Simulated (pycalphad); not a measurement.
CALPHAD calculation (pycalphad, COST 507 light-alloy database (1999)), 1 atm. The database dates from 1999; later assessments differ in places, in temperatures and in the compounds included. Phase fractions are per mole of atoms. Diffusion is slow at the low end, where real alloys seldom reach equilibrium.

Q: Give the equilibrium state of Al-69.16Ta (wt.%) at 850 K.

A: AL3M_D022, fraction 0.996, with 69.1 Ta wt.%; AL3TA2_L, fraction 0.004, with 81.7 Ta wt.%.

Q: Give the equilibrium state of Al-69.16Ta (wt.%) at 1600 K.

A: AL3M_D022, fraction 0.996, with 69.1 Ta wt.%; AL3TA2_H, fraction 0.004, with 81.7 Ta wt.%.

Database names, with the compositions (at.%) that they take in these runs: AL3M_D022: Al 75 Ta 25; AL3TA2_H: Al 60 Ta 40; AL3TA2_L: Al 60 Ta 40.
